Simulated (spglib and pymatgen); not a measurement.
CuH4Pb2(ClO2)2 in P4mm

```cif
data_H4Cl2CuO4Pb2
_chemical_formula_sum 'Cu1 H4 Pb2 Cl2 O4'
_space_group_name_H-M_alt 'P4mm'
_space_group_IT_number 99
_space_group_name_Hall 'P 4 -2'
_cell_length_a 5.96630
_cell_length_b 5.96630
_cell_length_c 5.56247
_cell_angle_alpha 90.000
_cell_angle_beta 90.000
_cell_angle_gamma 90.000
loop_
_atom_site_label
_atom_site_type_symbol
_atom_site_symmetry_multiplicity
_atom_site_Wyckoff_symbol
_atom_site_fract_x
_atom_site_fract_y
_atom_site_fract_z
_atom_site_occupancy
Cu1 Cu 1 a 0.00000 0.00000 0.02558 1
H1 H 4 d 0.29319 0.29319 0.12104 1
Pb1 Pb 2 c 0.00000 0.50000 0.73002 1
Cl1 Cl 1 a 0.00000 0.00000 0.49023 1
Cl2 Cl 1 b 0.50000 0.50000 0.41851 1
O1 O 4 d 0.23362 0.23362 0.96832 1
```

### Question
Do the factor-group analysis of the Γ-point phonons.

### Answer
Point group 4mm, 13 atoms in the primitive cell, 39 modes. Γ = 8A1 + 2A2 + 3B1 + 4B2 + 11E. Acoustic: A1 + E. IR active: 7A1 + 10E. Raman active: 7A1 + 3B1 + 4B2 + 10E. Silent: 2A2. (Labels as in phonopy's character tables, standard setting.)

Structure: Materials Project mp-643378, relaxed with DFT. By spglib and pymatgen, symprec 0.01 Å.
